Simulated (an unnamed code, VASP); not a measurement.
# CdSe (Cadmoselite) in two plane-wave programs, part 2 of 2

Wanted: the spread between two codes on one cell, functional and k mesh.  The cell comes out of the VASP series on this material, whose earlier steps may have relaxed, scaled or displaced it; both programs get it as it stands.

VASP 6.6.1 and the unnamed code.

So far: Set-up; VASP: relaxation of cell and atoms, PBEsol; the unnamed code: relaxation of cell and atoms, PBEsol.

## (4) Side by side

Known differences besides the PAW data sets themselves: both relaxations stop at a tolerance, which leaves soft axes loose, and VASP keeps its plane-wave basis; the data sets hold 72 valence electrons in the unnamed code (default PAW (the set named soft_2) files) and 36 in VASP; the cutoff is 420 eV in the unnamed code and 450 eV in VASP; the unnamed code makes its cores anew for this functional, VASP keeps those of its PBE data sets; VASP leaves aspherical gradient terms in its spheres out (LASPH is not set), the unnamed code keeps them; the unnamed code adds a Pulay correction to the stress that steers its cell, VASP none. Total energies have different zeros and are not compared.

The two programs side by side:

```
                                         quantity  unnamed   VASP  difference
                                      volume (Å³)  112.55  112.99     -0.39 %
edge a after relaxation, in the typed setting (Å)   4.303   4.309     -0.14 %
edge c after relaxation, in the typed setting (Å)   7.019   7.027     -0.12 %
```

The walks stopped with 0.00 GPa left in the unnamed code and 0.03 GPa in VASP; each walk ends within a tolerance, so the volume difference is uncertain by about these residues over the bulk modulus, most in soft cells.

## (5) VASP: relaxation of cell and atoms, LDA

The relaxed volume is the usual yardstick between codes: its relative difference is about their pressure difference at one cell divided by the bulk modulus. The cell compared in this pair holds 109.30 Å³, against 113.11 Å³ for the pair before.

Contents of INCAR:

```
SYSTEM = CdSe
PREC = Accurate
ENCUT = 450
EDIFF = 1E-06
NELM = 100
ISMEAR = 0
SIGMA = 0.03
LREAL = .FALSE.
ALGO = Normal
GGA = CA
NBANDS = 24
LORBIT = 11
LWAVE = .FALSE.
LCHARG = .FALSE.
KPAR = 8
IBRION = 2
NSW = 50
ISIF = 3
EDIFFG = -0.006
```

Contents of POSCAR:

```
CdSe
1.0
    4.2587406027      0.0000000000      0.0000000000
   -2.1293703013      3.6881775500      0.0000000000
    0.0000000000      0.0000000000      6.9588242824
Cd Se
2 2
Direct
    0.6666666667      0.3333333333      0.5007721871
    0.3333333333      0.6666666667      0.0007721871
    0.6666666667      0.3333333333      0.8760178129
    0.3333333333      0.6666666667      0.3760178129
```

Contents of KPOINTS:

```
Automatic mesh
0
Gamma
6 6 4
0 0 0
```

Potentials, in the order of the species: Cd and Se (LDA family, release 64).

Launch:

```console
> mpirun -np 8 vasp_std
```

Numbers of over 12 decimals in the logs are rounded to 6 here.

The program printed:

```text
[banner, memory and clock lines left out]
running    8 mpi-ranks, on    1 nodes
[...]
[... a notice as in an earlier step ...]

 LDA part: xc-table for (Slater(with rela. corr.)+CA(PZ))
 , standard interpolation
 POSCAR, INCAR and KPOINTS ok, starting setup
[...]
entering main loop
       N       E                     dE             d eps       ncg     rms          rms(c)
DAV:   1     0.229399449265E+03    0.22940E+03   -0.16114E+04  1008   0.122E+03
DAV:   2    -0.264894079807E+01   -0.23205E+03   -0.22598E+03  1176   0.320E+02
DAV:   3    -0.141752989933E+02   -0.11526E+02   -0.11492E+02  1232   0.725E+01
DAV:   4    -0.142585234881E+02   -0.83224E-01   -0.83211E-01  1112   0.601E+00
[...]
DAV:  11    -0.135127385581E+02   -0.15026E-04   -0.82868E-05  1144   0.676E-02    0.126E-02
DAV:  12    -0.135127363052E+02    0.22528E-05   -0.34695E-05  1200   0.686E-02    0.880E-03
DAV:  13    -0.135127355757E+02    0.72951E-06   -0.49097E-06  1144   0.272E-02
   1 F= -.13512736E+02 E0= -.13512736E+02  d E =-.135127E+02
[...]
DAV:   3    -0.135127986128E+02    0.13735E-03   -0.37768E-04  1112   0.158E-01    0.907E-02
DAV:   4    -0.135127740189E+02    0.24594E-04   -0.32939E-05  1048   0.390E-02    0.133E-02
DAV:   5    -0.135127710509E+02    0.29681E-05   -0.11830E-05  1128   0.410E-02    0.560E-03
DAV:   6    -0.135127710864E+02   -0.35528E-07   -0.11990E-06   528   0.954E-03
   2 F= -.13512771E+02 E0= -.13512771E+02  d E =-.355107E-04
 trial-energy change:   -0.000036  1 .order   -0.000041   -0.000133    0.000052
 step:   0.6836(harm=  0.7205)  dis= 0.00007  next Energy=   -13.512779 (dE=-0.439E-04)
[...]
N       E                     dE             d eps       ncg     rms          rms(c)
DAV:   1    -0.135129468485E+02   -0.17580E-03   -0.35504E-03  1096   0.620E-01    0.960E-02
DAV:   2    -0.135127974601E+02    0.14939E-03   -0.41596E-04  1080   0.254E-01    0.324E-02
DAV:   3    -0.135127836089E+02    0.13851E-04   -0.37799E-05  1112   0.504E-02    0.287E-02
DAV:   4    -0.135127811229E+02    0.24860E-05   -0.32442E-06   848   0.121E-02    0.417E-03
DAV:   5    -0.135127808289E+02    0.29401E-06   -0.12068E-06   504   0.129E-02
   3 F= -.13512781E+02 E0= -.13512781E+02  d E =-.452532E-04
[...]
reached required accuracy - stopping structural energy minimisation
```

Hardware: 8 MPI ranks of Intel Xeon 6975P-C (Granite Rapids), shared host.

From OUTCAR (step 5):

```text
  Total       -0.0007494     -0.0007494     -0.0054591     -0.0000000     -0.0000000      0.0000000
  in kB       -0.0110015     -0.0110015     -0.0801400     -0.0000000     -0.0000000      0.0000000
  external PRESSURE =      -0.0340477 kB  Pullay stress =       0.0000000 kB

 POSITION                                       TOTAL-FORCE (eV/Angst)
 -----------------------------------------------------------------------------------
      2.12833      1.22879      3.48291         0.000000     -0.000000     -0.001579
     -0.00000      2.45758      0.00530        -0.000000      0.000000     -0.001579
      2.12833      1.22879      6.09297         0.000000      0.000000      0.001579
     -0.00000      2.45758      2.61536        -0.000000     -0.000000      0.001579
 -----------------------------------------------------------------------------------
    total drift:                                0.000000      0.000000      0.001907

  FREE ENERGIE OF THE ION-ELECTRON SYSTEM (eV)
  ---------------------------------------------------
  free  energy   TOTEN  =       -13.5127808289 eV

  energy  without entropy=      -13.5127808289  energy(sigma->0) =      -13.51278083

[... 2 parts as in an earlier step ...]

[... 2 further parts left out ...]
[key lines of the parts left out:]
E-fermi :   1.2378
```

## (6) the unnamed code: relaxation of cell and atoms, LDA

The same cell, functional (in two slightly different forms), mesh and smearing now go to the unnamed code, which takes its cutoff from its data sets.

The cell comes out of the VASP series on this material, whose earlier steps may have relaxed, scaled or displaced it; both programs get it as it stands.

Contents of input.yaml:

```yaml
crystal:
  lattice:
    - [4.2587406027, 0.0, 0.0]
    - [-2.1293703013, 3.68817755, 0.0]
    - [0.0, 0.0, 6.9588242824]
  atoms:
    - { symbol: Cd, position: [0.6666666667, 0.3333333333, 0.5007721871] }
    - { symbol: Cd, position: [0.3333333333, 0.6666666667, 0.0007721871] }
    - { symbol: Se, position: [0.6666666667, 0.3333333333, 0.8760178129] }
    - { symbol: Se, position: [0.3333333333, 0.6666666667, 0.3760178129] }
hamiltonian:
  xc: lda
  pseudopotentials: { kind: paw }
kpoints:
  mp_grid: { grid: [6, 6, 4] }
scf:
  occupations: { method: gaussian, width: 0.03 }
relax:
  f_tol: 0.01
  max_steps: 60
  cell: { stress_tol: 0.05 }
output:
  forces: true
  stress: true
```

Launch:

```console
> dft run input.yaml --threads 4 --pin off --max-ram 9216MiB --backend cpu --events-out ev --progress --plain --runs-dir out
```

The program printed:

```text
[...]
Crystal: 4 atoms, lattice volume = 109.302 Å³
Basis set: ecut = 420 eV, 2093 PW (Γ)
Bands: 44, of which v1, the nominal top of the filled ones, is band 36 counted from 1 (35 counted from 0)
Symmetry: 12 space group operations
[...]
k-points: 21 of 144 (time reversal used)
[...]
--- Relaxed structure (3 steps of the walk, 3 accepted, 1 SCFs on fresh bases) ---
[...]
cell:  # Å, volume = 108.4668 Å³
    - [4.248540, -2.879839672264863e-11, 0]
    - [-2.124270, 3.679344, 0]
    - [0, 0, 6.938835]
  atoms:
    - { symbol: Cd, position: [0.666667, 0.333333, 0.500683] }
    - { symbol: Cd, position: [0.333333, 0.666667, 0.000683373] }
    - { symbol: Se, position: [0.666667, 0.333333, 0.876107] }
    - { symbol: Se, position: [0.333333, 0.666667, 0.376107] }
[key lines of the parts left out:]
SCF converged after 6 iterations
Free energy (F): -27004.463399 eV
Fermi energy:    7.935627 eV
P = ⅓ Tr σ = -0.0013 GPa (-0.013 kbar)
```

It took 5.6 s on 4 threads of Arm Neoverse V2, shared host; peak memory 0.42 GiB.

## (7) Differences

What differs besides the data sets and the points named for the pairs above, as far as they apply: the two LDA forms differ slightly; the unnamed code makes its cores anew for this functional, VASP keeps those of its LDA data sets. Total energies have different zeros and are not compared.

Compared:

```
                                         quantity  unnamed   VASP  difference
                                      volume (Å³)  108.47  109.14     -0.62 %
edge a after relaxation, in the typed setting (Å)   4.248   4.257     -0.19 %
edge c after relaxation, in the typed setting (Å)   6.939   6.955     -0.24 %
```

The walks stopped with 0.00 GPa left in the unnamed code and 0.00 GPa in VASP; each walk ends within a tolerance, so the volume difference is uncertain by about these residues over the bulk modulus, most in soft cells.

## (8) Summary of results

| Property | Result |
| --- | --- |
| difference in volume (relaxation of cell and atoms, PBEsol) | -0.39 % |
| difference in volume (relaxation of cell and atoms, LDA) | -0.62 % |

What this shows: The difference in volume is -0.62 % (relaxation of cell and atoms, LDA), within the 1.2 % picked in this series as the mark of a large difference, as far as the stopping tolerances let one tell. Differences of this kind measure data sets and numerical settings, not the functional's error against experiment.

[Lines on the potential files, build, host, timing and source positions are cut from VASP's logs without a mark.]

[Logs are printed without paths, hosts, clocks, repeated set-up lines and the standing remarks that a program may print on its own settings, such as how far it seeks lower states.]

[Hosts, paths, dates, database ids (printed as entryN), source tags and the programs' standing remarks are cut or masked in the printed files.]
